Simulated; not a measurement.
A set of related cells and their volume per atom.

Cell A: Si (Pm-3n), 46 atoms in the cell; this is a structure built by hand that this text hasn't matched to a measured one, k-point mesh 4×4×4 on the run's own vectors.
```xyz
46
Lattice="10.2316 0.0000 0.0000 0.0000 10.2316 0.0000 0.0000 0.0000 10.2316" Properties=species:S:1:pos:R:3 pbc="T T T"
Si     2.5579     0.0000     5.1158
Si     7.6737     0.0000     5.1158
Si     5.1158     2.5579     0.0000
Si     5.1158     7.6737     0.0000
Si     0.0000     5.1158     2.5579
Si     0.0000     5.1158     7.6737
Si     1.8794     1.8794     1.8794
Si     8.3522     8.3522     1.8794
Si     8.3522     1.8794     8.3522
Si     1.8794     8.3522     8.3522
Si     6.9952     6.9952     3.2364
Si     3.2364     3.2364     3.2364
Si     6.9952     3.2364     6.9952
Si     3.2364     6.9952     6.9952
Si     8.3522     8.3522     8.3522
Si     1.8794     1.8794     8.3522
Si     1.8794     8.3522     1.8794
Si     8.3522     1.8794     1.8794
Si     3.2364     3.2364     6.9952
Si     6.9952     6.9952     6.9952
Si     3.2364     6.9952     3.2364
Si     6.9952     3.2364     3.2364
Si     0.0000     3.1496     1.1990
Si     0.0000     7.0820     1.1990
Si     0.0000     3.1496     9.0325
Si     0.0000     7.0820     9.0325
Si     1.1990     0.0000     3.1496
Si     1.1990     0.0000     7.0820
Si     9.0325     0.0000     3.1496
Si     9.0325     0.0000     7.0820
Si     3.1496     1.1990     0.0000
Si     7.0820     1.1990     0.0000
Si     3.1496     9.0325     0.0000
Si     7.0820     9.0325     0.0000
Si     8.2654     5.1158     3.9167
Si     1.9662     5.1158     3.9167
Si     8.2654     5.1158     6.3148
Si     1.9662     5.1158     6.3148
Si     5.1158     6.3148     1.9662
Si     5.1158     6.3148     8.2654
Si     5.1158     3.9167     1.9662
Si     5.1158     3.9167     8.2654
Si     6.3148     8.2654     5.1158
Si     6.3148     1.9662     5.1158
Si     3.9167     8.2654     5.1158
Si     3.9167     1.9662     5.1158
```

Cell B: Si (I-43m), 23 atoms in the cell; this is a structure built by hand that this text hasn't matched to a measured one, k-point mesh 5×5×5 on the run's own vectors.
```
CELL_PARAMETERS angstrom
     -5.05271     5.05271     5.05271
      5.05271    -5.05271     5.05271
      5.05271     5.05271    -5.05271
ATOMIC_POSITIONS crystal
  Si 0.00000 0.00000 0.72863
  Si 0.55854 0.00000 0.72756
  Si 0.00000 0.55854 0.72756
  Si 0.27244 0.27244 0.83098
  Si 0.72863 0.00000 0.00000
  Si 0.72756 0.00000 0.55854
  Si 0.72756 0.55854 0.00000
  Si 0.83098 0.27244 0.27244
  Si 0.00000 0.72863 0.00000
  Si 0.55854 0.72756 0.00000
  Si 0.00000 0.72756 0.55854
  Si 0.27244 0.83098 0.27244
  Si 0.00000 0.00000 0.00000
  Si 0.27137 0.27137 0.27137
  Si 0.25000 0.75000 0.50000
  Si 0.50000 0.25000 0.75000
  Si 0.75000 0.50000 0.25000
  Si 0.50000 0.75000 0.25000
  Si 0.75000 0.25000 0.50000
  Si 0.25000 0.50000 0.75000
  Si 0.44146 0.16902 0.44146
  Si 0.44146 0.44146 0.16902
  Si 0.16902 0.44146 0.44146
```

Plane-wave PAW calculations with the program, its default PAW set. Each column's cells are at rest at that level. The structures are the rest points that the relaxations reached, not proven lowest. Larger cells are relaxed from a start prepared with the learned potential CHGNet, on a coarser mesh till forces fall under 0.03 eV/Å, which some starts already meet. The meshes named are those of the closing points.

Values (Å³):

```tsv
cell	PBE	r2SCAN (own geometry)
A	23.28	22.99
B	22.43	22.14
```

With PBE the value of A exceeds that of B by 0.85 Å³. With r2SCAN (own geometry) the value of A exceeds that of B by 0.85 Å³.
